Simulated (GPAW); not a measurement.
A self-consistent single point of CsI (P1, 2 atoms in the cell) with GPAW.

Method: LDA (Perdew-Wang 92), GPAW PAW datasets LDA (gpaw-data 1.0.1) (plane waves; GPAW).

```
CsI
1.0
    4.66521     0.00000     0.00000
    0.00000     4.66521     0.00000
    0.00000     0.00000     4.66521
Cs I
1 1
Direct
  0.99783   0.99633   0.99970
  0.50217   0.50367   0.50030
```

Reference input (self-consistent single point, DFT PBE, plane waves, GPAW PAW datasets PBE (gpaw-data 1.0.1)): mode = pw; ecut = 600 eV; xc = PBE; kpts = 5 5 5; mesh shift (steps) = 0 0 0; occupations.name = fermi-dirac; occupations.width = 0.05 eV; nbands = -6; convergence.density = 1e-05 e/electron; convergence.bands = -4; symmetry.symmorphic = false; symmetry.tolerance = 0.0005. This run's input differs from it in these lines:

```diff
@@ -13,3 +13,3 @@
 calc = GPAW(mode=PW(600),
-            xc='PBE',
+            xc='LDA',
             kpts=(5, 5, 5),
```

Its files differ too (potentials: GPAW PAW datasets LDA (gpaw-data 1.0.1)).

Log, with long lists cut:

```
     iter     time        total  log10-change:
                         energy   eigst   dens
iter:   1 --:--:--    -6.314605   +0.68
iter:   2 --:--:--    -6.272438   -0.31  -1.26
iter:   3 --:--:--    -6.067737   -0.92  -1.28
iter:   4 --:--:--    -6.069184   -1.45  -1.62
iter:   5 --:--:--    -6.060118   -2.53  -1.63
iter:   6 --:--:--    -6.055601   -1.86  -2.06
iter:   7 --:--:--    -6.055475c  -3.17  -2.37
iter:   8 --:--:--    -6.055365c  -3.97  -2.69
iter:   9 --:--:--    -6.055362c  -4.99  -3.12
iter:  10 --:--:--    -6.055355c  -5.62  -2.94
iter:  11 --:--:--    -6.055355c  -6.27  -3.54
iter:  12 --:--:--    -6.055355c  -7.47c -4.06
iter:  13 --:--:--    -6.055355c  -7.76c -4.12
iter:  14 --:--:--    -6.055355c  -8.24c -4.13
iter:  15 --:--:--    -6.055355c  -8.16c -4.17
iter:  16 --:--:--    -6.055355c  -8.54c -4.33
   [... 3 lines left out ...]
iter:  20 --:--:--    -6.055355c  -9.54c -4.58
iter:  21 --:--:--    -6.055355c  -9.09c -4.60
iter:  22 --:--:--    -6.055355c  -9.85c -4.89
iter:  23 --:--:--    -6.055355c -10.65c -4.98
iter:  24 --:--:--    -6.055355c -10.21c -5.01c
Converged after 24 iterations.

Dipole moment: (0.567683, 0.960931, 0.078066) |e|*Ang

Energy contributions relative to reference atoms: (reference = -405017.750494)

Kinetic:         +3.346719
Potential:       -3.616581
External:        +0.000000
XC:              -5.745604
Entropy (-ST):   -0.000000
Local:           -0.039889
SIC:             +0.000000
--------------------------
Free energy:     -6.055355
Extrapolated:    -6.055355

Showing only first 2 kpts
 Kpt  Band  Eigenvalues  Occupancy
  0     6      1.73548    2.00000
  0     7      1.73555    2.00000
  0     8      5.17013    0.00000
  0     9      5.90316    0.00000

  1     6      1.69526    2.00000
  1     7      1.69553    2.00000
  1     8      5.95477    0.00000
  1     9      6.13021    0.00000

Fermi level: 3.18269

Gap: 3.377 eV
Transition (v -> c):
   [... lines left out ...]
Direct gap: 3.435 eV
Transition at: (s=0, k=0, n=7, [0.00, 0.00, 0.00])
Energy (eV): -6.055355

Forces in eV/Ang:
  0 Cs    0.00642    0.01084    0.00089
  1 I    -0.00641   -0.01083   -0.00088

Stress tensor:
     0.011516    -0.000021    -0.000002
    -0.000021     0.011516    -0.000003
    -0.000002    -0.000003     0.011515
Stress (GPa, Voigt): [ 1.8450e+00  1.8451e+00  1.8450e+00 -5.0000e-04 -3.0000e-04 -3.3000e-03]
```

The run converged in 24 iterations. GPAW prints stress with tension positive. Against the reference run the pressure goes from 0.04 to -1.85 GPa, the largest force goes from 0.021 to 0.013 eV/Å and the gap on the mesh goes from 3.733 to 3.377 eV.

The starting cell comes from a database of computed structures (which also holds hypothetical and non-ambient phases and stackings), without a prior relaxation at this level. Its atoms were displaced at random from the sites of space group no. 221. Spin-orbit coupling is off.

Cost on one core of a shared machine: roughly 50 s.
